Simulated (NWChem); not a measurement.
Species: C₂H₇ISi; SMILES C[SiH](C)I

Computed with NWChem. Geometry: optimised at PBE-D3(BJ)/def2-SVP. Not confirmed as a minimum by frequencies. def2 effective core potentials on I; no spin-orbit coupling.

For level PBE/def2-SVP (core potentials):

```yaml
highest occupied level (eV): -6.12
orbital gap (eV): 5.20
dipole (D): 2.34
```

Task: Estimate the same quantities for level PBE/STO-3G (all-electron, non-relativistic).

Result: 
- highest occupied level (eV): -3.42
- orbital gap (eV): 6.07
- dipole (D): 2.93
